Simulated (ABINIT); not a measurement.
ABINIT is run on Si₂Ru (P4/mmm, 3 atoms in the cell), and the run fails. The aim is a self-consistent single point with DFT, PBEsol, plane waves, norm-conserving pseudopotentials (PseudoDojo nc-sr-04 PBEsol standard).

Cell that was meant: a = 2.8114 Å, b = 2.8114 Å, c = 5.1538 Å, α = 90.00°, β = 90.00°, γ = 90.00°.

Part of the input:

```
# Si2Ru, PseudoDojo nc-sr-04 PBEsol standard
acell 3*1.0
rprim
         5.3128629542    0.0000000000    0.0000000000
         0.0000000000    5.3128629542    0.0000000000
```

Log, with long lists cut:

```
           HAVE_FC_CPUTIME              HAVE_FC_EXIT             HAVE_FC_FLUSH

             HAVE_FC_GAMMA            HAVE_FC_GETENV   HAVE_FC_IEEE_ARITHMETIC

   HAVE_FC_IEEE_EXCEPTIONS          HAVE_FC_INT_QUAD             HAVE_FC_IOMSG

     HAVE_FC_ISO_C_BINDING  HAVE_FC_ISO_FORTRAN_2008        HAVE_FC_LONG_LINES

        HAVE_FC_MOVE_ALLOC  HAVE_FC_ON_THE_FLY_SHAPE           HAVE_FC_PRIVATE

         HAVE_FC_PROTECTED           HAVE_FC_SHIFTLR         HAVE_FC_STREAM_IO

            HAVE_FC_SYSTEM                HAVE_FFTW3          HAVE_FORTRAN2003

                 HAVE_HDF5             HAVE_HDF5_MPI        HAVE_LIBPAW_ABINIT

      HAVE_LIBTETRA_ABINIT                HAVE_LIBXC                  HAVE_MPI

                 HAVE_MPI2         HAVE_MPI2_INPLACE       HAVE_MPI_IALLGATHER

       HAVE_MPI_IALLREDUCE        HAVE_MPI_IALLTOALL       HAVE_MPI_IALLTOALLV

           HAVE_MPI_IBCAST         HAVE_MPI_IGATHERV        HAVE_MPI_INTEGER16

               HAVE_MPI_IO HAVE_MPI_TYPE_CREATE_S...               HAVE_NETCDF

       HAVE_NETCDF_FORTRAN   HAVE_NETCDF_FORTRAN_MPI           HAVE_NETCDF_MPI

             HAVE_OS_LINUX         HAVE_TIMER_ABINIT
 ++++++++++++++++++++++++++++++++++++++++++++++++++++++++++++++++++++++++++++++

 Netcdf library supports MPI-IO
-instrng: 28 lines of input have been read from file run.abi

--- !ERROR
src_file: m_common.F90
src_line: 1843
mpi_rank: 0
message: |
    `pseudos` variable must be specified in input when the code is invoked with the `abinit t01.in` syntax
...

 abinit_abort: decision taken to exit. Check above messages for more info
Abort(13) on node 0 (rank 0 in comm 0): application called MPI_Abort(MPI_COMM_WORLD, 13) - process 0

--- !ERROR
src_file: m_common.F90
src_line: 1843
mpi_rank: 0
message: |
    `pseudos` variable must be specified in input when the code is invoked with the `abinit t01.in` syntax
...
```

Task: Read the log: what does the program object to, and what is the fix?

Result: The fault is no pseudopotentials named. Every species needs a potential file. To fix it, name the files. The program stopped before any SCF iteration.

An input that runs soundly differs in these lines (not the only fix; some lines may just follow from the change or write a value another way):
```diff
+pp_dirpath "./"
+pseudos "Si.upf, Ru.upf"
```

With that input, the run converged in 11 iterations: free energy E − TS -2980.72 eV; Fermi level (on the code's own zero) 12.17 eV; pressure 9.20 GPa; largest force (vector length) 0.173 eV/Å (DFT, PBEsol, plane waves, norm-conserving pseudopotentials (PseudoDojo nc-sr-04 PBEsol standard)).

On the sound input: the starting cell comes from a database of computed structures (which also holds hypothetical and non-ambient phases and stackings), without a prior relaxation at this level. Its lattice was rescaled by a random factor within 2.5 % of one. Spin polarisation is off. With a pressure of about 9 GPa the cell is away from its equilibrium volume at this level.
